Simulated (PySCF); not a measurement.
Gas-phase reaction: 4 SO + 3 HF → 3 SH + 2 O2 + SF3

Method: PySCF energies (xtb for GFN2) plus ideal-gas RRHO corrections (1 bar). The comparison is the NASA 1993 polynomial table, which mixes measured and estimated data. After a fit of one offset per element over all species, the range-separated, M06-2X, PBE0/def2-QZVP and CCSD(T)/def2-TZVPP enthalpies, where run, lie to one side of the table for SF3 (+47 kJ/mol): a fault of the table's entry, another state or a shared error of the levels is possible; this was not checked at source. S°(298 K) at PBE0/def2-TZVP differs from the NASA 1993 table for SF3 (+10 J/mol/K); whether the harmonic model or the table's entry is off was not settled. † marks an energy on the PBE0/def2-TZVP geometry and frequencies; other levels use their own. MP2 freezes the core. 6-31G* has spherical d functions here. Open shells (unrestricted): SO (multiplicity 3), SH (multiplicity 2, electronic degeneracy 4), O2 (multiplicity 3), SF3 (multiplicity 2); the rest are closed-shell singlets. GFN2 has no spin-polarisation term. Spin-orbit splitting is ignored; it lowers the true energy and changes the entropy of SH. B3LYP is the form with VWN-RPA correlation. MP2 isn't extrapolated to the basis-set limit; its ΔH°(298 K) is 693.3 kJ in def2-SVP and 813.4 kJ in def2-TZVPP. The harmonic model lacks anharmonicity and excited electronic states, which grow with temperature; levels with a mode under 35 cm⁻¹ are left out. The table's entry may be an old estimate for SO, SH, SF3 (not checked at source). Warning, point group unlike the PBE0 one: SF3 (GFN2-xTB).

ΔH° and ΔS° at 298 K: table 713 kJ, -126 J/K; B3LYP/def2-TZVP† 701 kJ, -108 J/K; GFN2-xTB 668 kJ, -109 J/K; HF/6-31G* 494 kJ, -114 J/K; MP2/def2-TZVPP† 813 kJ, -108 J/K.

Q: With the heat capacities included, give log10 K at 500, 800, 1400, 1800, 2500 K for each.

A: 
```csv
T (K),table,B3LYP/def2-TZVP†,GFN2-xTB,HF/6-31G*,MP2/def2-TZVPP†
500,-80.9,-78.9,-75.4,-57.6,-90.6
800,-52.9,-51.3,-49.1,-38.2,-58.7
1400,-32.7,-31.5,-30.3,-24.2,-35.7
1800,-26.6,-25.6,-24.6,-20.0,-28.9
2500,-20.7,-19.8,-19.0,-15.8,-22.1
```
Ten kJ in ΔG° is worth 1.04 decades in K at 500 K and 0.21 at 2500 K. Holding ΔH° and ΔS° at their 298 K values would give -21.5 (table), -20.3 (B3LYP/def2-TZVP†), -19.6 (GFN2-xTB) at 2500 K.
